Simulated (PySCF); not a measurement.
Gas-phase reaction: BH2Cl + 2 HCl = BCl3 + 2 H2

Computed with PySCF and rigid-rotor harmonic-oscillator thermochemistry at 1 bar. † marks an energy on the PBE0/def2-TZVP geometry and frequencies; other levels use their own. 6-31G* has spherical d functions here. All species are closed-shell singlets. BH2Cl: computed as isolated molecules; such fragments, hydroxides, amides, oligomers or adducts are transient or little studied in the gas.

LDA/def2-TZVP† gives ΔH°(298 K) = -166 kJ.

Q: What do PBE0/def2-TZVP, HF/6-31G*, PBE0/def2-QZVP† give?

A: PBE0/def2-TZVP: -142 kJ; HF/6-31G*: -113 kJ; PBE0/def2-QZVP†: -134 kJ. For scale, ΔH°(298 K) is -166 kJ at this level, -147 kJ at ωB97M-V/def2-TZVP†, and runs from -172 to -21 kJ over the 20 levels computed.
